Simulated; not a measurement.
Mean-square displacements in Si, cell Si64, first heated far above this temperature, then brought to it [in the run: mean temperature 1801 K (target 1820 K); density 2.50 g/cm³; mean pressure 0.6 GPa against a target of 0; one k-point, which a denser mesh shifts by 0.1 GPa in pressure and 0.11 eV/Å in forces], at 1801 K. Level of theory: r2SCAN (plane waves, PAW).

```json
[
 {"t (ps)": "0.024", "MSD Si (Å²)": "0.083"},
 {"t (ps)": "0.034", "MSD Si (Å²)": "0.154"},
 {"t (ps)": "0.048", "MSD Si (Å²)": "0.268"},
 {"t (ps)": "0.070", "MSD Si (Å²)": "0.458"},
 {"t (ps)": "0.100", "MSD Si (Å²)": "0.732"},
 {"t (ps)": "0.144", "MSD Si (Å²)": "1.20"},
 {"t (ps)": "0.208", "MSD Si (Å²)": "1.93"},
 {"t (ps)": "0.298", "MSD Si (Å²)": "3.00"},
 {"t (ps)": "0.426", "MSD Si (Å²)": "4.46"},
 {"t (ps)": "0.608", "MSD Si (Å²)": "6.49"},
 {"t (ps)": "0.870", "MSD Si (Å²)": "9.43"},
 {"t (ps)": "1.244", "MSD Si (Å²)": "13.6"},
 {"t (ps)": "1.778", "MSD Si (Å²)": "18.5"}
]
```

**Question.** Which species diffuse, and with what coefficients (D = slope/6 at long times)?

**Answer.** All species diffuse (liquid). D(Si) is roughly 17 × 10⁻⁵ cm²/s (± 14 % between four groups of atoms; the run of 3.5 ps is short for it).  (1 Å²/ps = 10⁻⁴ cm²/s; fit over 20 to 60 % of the run; no finite-size correction, which would raise a liquid's D by some tens of per cent).
